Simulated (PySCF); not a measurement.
H8Al2N2O4, singlet, at a GFN2-xTB geometry (such geometries of metal compounds can be far from the true shape); CAMB3LYP/STO-3G (PySCF).

Here is a job for PySCF.
```python
from pyscf import gto, scf, dft

mol = gto.M(
    atom='''
Al    1.36196461   -0.00488473   -0.04198083
Al   -1.36693823   -0.00850440    0.01731256
N    -0.00283699    1.39119587    0.06100261
H    -0.02111642    2.04014381   -0.71748061
H     0.01536979    1.94741245    0.90823164
O     2.16104546   -0.06305349    1.39669548
H     2.59543905   -0.08984702    2.23184047
O     2.07246504    0.05678424   -1.52625376
H     2.43670634    0.09310280   -2.39395868
N    -0.00159505   -1.40587905   -0.05910279
H    -0.01806094   -1.98486563   -0.89104768
H     0.01563165   -2.03369887    0.73660475
O    -2.10070110   -0.07433197    1.49004534
H    -2.50307749   -0.11118945    2.34069957
O    -2.14406556    0.05650721   -1.43308590
H    -2.54077975    0.10535261   -2.28581385
''',
    basis='sto-3g',
    verbose=4,
)

mf = dft.RKS(mol)
mf.xc = 'camb3lyp'
mf.kernel()
```

The log (banner, timings and long lists left out):

```
PySCF version 2.14.0

[INPUT] verbose = 4
[INPUT] num. atoms = 16
[INPUT] num. electrons = 80
[INPUT] charge = 0
[INPUT] spin (= nelec alpha-beta = 2S) = 0
[INPUT] symmetry False subgroup None
[INPUT] Mole.unit = angstrom
[INPUT] Symbol           X                Y                Z      unit          X                Y                Z       unit  Magmom
[INPUT]  1 Al     1.361964610000  -0.004884730000  -0.041980830000 AA    2.573740104250  -0.009230801892  -0.079332271182 Bohr   0.0
[INPUT]  2 Al    -1.366938230000  -0.008504400000   0.017312560000 AA   -2.583138883898  -0.016070986854   0.032715996915 Bohr   0.0
[INPUT]  3 N     -0.002836990000   1.391195870000   0.061002610000 AA   -0.005361134118   2.628979179926   0.115278225784 Bohr   0.0
[INPUT]  4 H     -0.021116420000   2.040143810000  -0.717480610000 AA   -0.039904250531   3.855313055627  -1.355841852586 Bohr   0.0
[INPUT]  5 H      0.015369790000   1.947412450000   0.908231640000 AA    0.029044693692   3.680076182068   1.716309057265 Bohr   0.0
[INPUT]  6 O      2.161045460000  -0.063053490000   1.396695480000 AA    4.083784062135  -0.119153827298   2.639371936618 Bohr   0.0
[INPUT]  7 H      2.595439050000  -0.089847020000   2.231840470000 AA    4.904668977501  -0.169786260908   4.217567242021 Bohr   0.0
[INPUT]  8 O      2.072465040000   0.056784240000  -1.526253760000 AA    3.916391328336   0.107306661792  -2.884201602988 Bohr   0.0
[INPUT]  9 H      2.436706340000   0.093102800000  -2.393958680000 AA    4.604707628591   0.175938793430  -4.523926258725 Bohr   0.0
[INPUT] 10 N     -0.001595050000  -1.405879050000  -0.059102790000 AA   -0.003014207655  -2.656726368764  -0.111688086298 Bohr   0.0
[INPUT] 11 H     -0.018060940000  -1.984865630000  -0.891047680000 AA   -0.034130230152  -3.750852434762  -1.683836079129 Bohr   0.0
[INPUT] 12 H      0.015631650000  -2.033698870000   0.736604750000 AA    0.029539537375  -3.843133884137   1.391981239554 Bohr   0.0
[INPUT] 13 O     -2.100701100000  -0.074331970000   1.490045340000 AA   -3.969749748573  -0.140467065599   2.815777605784 Bohr   0.0
[INPUT] 14 H     -2.503077490000  -0.111189450000   2.340699570000 AA   -4.730130924664  -0.210117608441   4.423281127187 Bohr   0.0
[INPUT] 15 O     -2.144065560000   0.056507210000  -1.433085900000 AA   -4.051696701512   0.106783150963  -2.708139863976 Bohr   0.0
[INPUT] 16 H     -2.540779750000   0.105352610000  -2.285813850000 AA   -4.801377870341   0.199087579408  -4.319562148238 Bohr   0.0

nuclear repulsion = 583.933142366993
number of shells = 36
number of NR pGTOs = 168
number of NR cGTOs = 56
basis = sto-3g
ecp = {}

******** <class 'pyscf.dft.rks.RKS'> ********
method = RKS
initial guess = minao
damping factor = 0
level_shift factor = 0
DIIS = <class 'pyscf.scf.diis.CDIIS'>
diis_start_cycle = 1
diis_space = 8
diis_damp = 0
SCF conv_tol = 1e-09
SCF conv_tol_grad = None
SCF max_cycles = 50
direct_scf = True
direct_scf_tol = 1e-13
XC library pyscf.dft.libxc version 7.1.2
    S. Lehtola, C. Steigemann, M. J. T. Oliveira, and M. A. L. Marques,  SoftwareX 7, 1–5 (2018)
XC functionals = camb3lyp
    T. Yanai, D. P. Tew, and N. C. Handy,  Chem. Phys. Lett. 393, 51 (2004)
radial grids:
    Treutler-Ahlrichs [JCP 102, 346 (1995); DOI:10.1063/1.469408] (M4) radial grids

becke partition: Becke, JCP 88, 2547 (1988); DOI:10.1063/1.454033
pruning grids: <function nwchem_prune>
grids dens level: 3
symmetrized grids: False
atomic radii adjust function: <function treutler_atomic_radii_adjust>
small_rho_cutoff = 0
Set gradient conv threshold to 3.16228e-05
Initial guess from minao.
tot grids = 200960
init E= -889.379580062236
  HOMO = -0.455933223166314  LUMO = -0.0365972153286639  gap/eV = 11.41071
cycle= 1 E= -888.093007278955  delta_E= 1.29  |g|= 1.11  |ddm|= 4.94
  HOMO = 0.0618776768860116  LUMO = 0.381483970635728  gap/eV = 8.69693
cycle= 2 E= -888.413235592444  delta_E= -0.32  |g|= 0.59  |ddm|= 2.32
  HOMO = -0.117317692445373  LUMO = 0.332998383328467  gap/eV = 12.25372
cycle= 3 E= -888.516805233592  delta_E= -0.104  |g|= 0.0469  |ddm|= 0.822
  HOMO = -0.121874923302643  LUMO = 0.319669038278715  gap/eV = 12.01502
cycle= 4 E= -888.517468406319  delta_E= -0.000663  |g|= 0.0149  |ddm|= 0.084
  HOMO = -0.123229726123437  LUMO = 0.320719843110711  gap/eV = 12.08048
cycle= 5 E= -888.517533727028  delta_E= -6.53e-05  |g|= 0.00363  |ddm|= 0.0239
  HOMO = -0.122679329711711  LUMO = 0.321032794046876  gap/eV = 12.07402
cycle= 6 E= -888.517537781623  delta_E= -4.05e-06  |g|= 0.000157  |ddm|= 0.00528
  HOMO = -0.122674077261906  LUMO = 0.321057690463993  gap/eV = 12.07456
cycle= 7 E= -888.517537794666  delta_E= -1.3e-08  |g|= 1.54e-05  |ddm|= 0.000392
  HOMO = -0.122671315996521  LUMO = 0.321057253829687  gap/eV = 12.07447
cycle= 8 E= -888.517537794806  delta_E= -1.4e-10  |g|= 4.29e-06  |ddm|= 4.82e-05
  HOMO = -0.122671249670815  LUMO = 0.321057583964032  gap/eV = 12.07448
Extra cycle  E= -888.517537794814  delta_E= -8.19e-12  |g|= 2.71e-06  |ddm|= 1.08e-05
converged SCF energy = -888.517537794814
```
